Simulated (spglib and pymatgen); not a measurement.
## PrBPt$_{2}$: one structure

A powder of PrBPt2 is hexagonal.

Simulated powder pattern, Cu Kα, λ = 1.54184 Å (kinematic, ideal powder, no thermal factors, no anomalous dispersion; the 18 strongest lines at most, above 1 %, up to 2θ = 90°):

```csv
2θ (°),I/Imax (%)
18.68,4.6
32.64,15
33.55,41
34.56,100
39.83,72
47.51,9.7
52.20,2.9
56.92,26
58.26,3.3
59.50,20
63.12,17
67.72,15
68.40,15
68.93,3.8
70.52,5.2
76.71,10
78.37,20
86.37,7.3
```

Index the lines and give the lattice centring and cell parameters.

Centring P, a = 5.4863 Å, b = 5.4863 Å, c = 8.0124 Å, α = 90.00°, β = 90.00°, γ = 120.00°. Lines: 18.68° (1 0 -1 0), 32.64° (1 1 -2 0), 33.55° (0003), 34.56° (1 1 -2 1), 39.83° (1 1 -2 2), 47.51° (1 1 -2 3), 52.20° (2 1 -3 1), 56.92° (1 1 -2 4), 58.26° (3 0 -3 0), 59.50° (3 0 -3 1), 63.12° (3 0 -3 2), 67.72° (1 1 -2 5), 68.40° (2 2 -4 0), 68.93° (3 0 -3 3), 70.52° (0006), 76.71° (3 0 -3 4), 78.37° (2 2 -4 3), 86.37° (3 0 -3 5). The structure behind the pattern has space group P6₂22 (No. 180); the lines alone need not fix it.

Structure: Materials Project mp-1209526, relaxed with DFT. By spglib and pymatgen, symprec 0.01 Å.
